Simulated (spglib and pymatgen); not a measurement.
Film: LaAl2Cu3, Cmmm (No. 65), a = 5.3663 Å, b = 9.0123 Å, c = 4.1634 Å, α = β = γ = 90.00°.

Substrate: Ge, Fd-3m, origin choice 1 (No. 227), a = b = c = 5.6749 Å, α = β = γ = 90.00°; face (111).

How well do low-index faces of LaAl2Cu3 match Ge (111)? Give a small common cell within about 3 % in length and 1 % in angle.

One answer among several that fit: lattice matching after Zur and McGill, cells up to 250 Å², about 3 % in length and 1 % in angle, strain as put on the film; geometry alone, chemistry at the interface ignored.

| film face | film meshes | substrate meshes | area (Å²) | side 1 (Å) | side 2 (Å) | angle (°) | strain 1 (%) | strain 2 (%) |
|---|---|---|---|---|---|---|---|---|
| (100) | none | – | – | – | – | – | – | – |
| (010) | none | – | – | – | – | – | – | – |
| (001) | 8 | 14 | 195.2 | 10.62 | 18.39 | 90.0 | -1.1 | +2.0 |
| (110) | none | – | – | – | – | – | – | – |

Ge: Structure: Materials Project mp-32, relaxed with DFT.

Coordinates from mp-1225549 of the Materials Project (computed, not measured). Worked out with spglib and pymatgen to 0.01 Å.
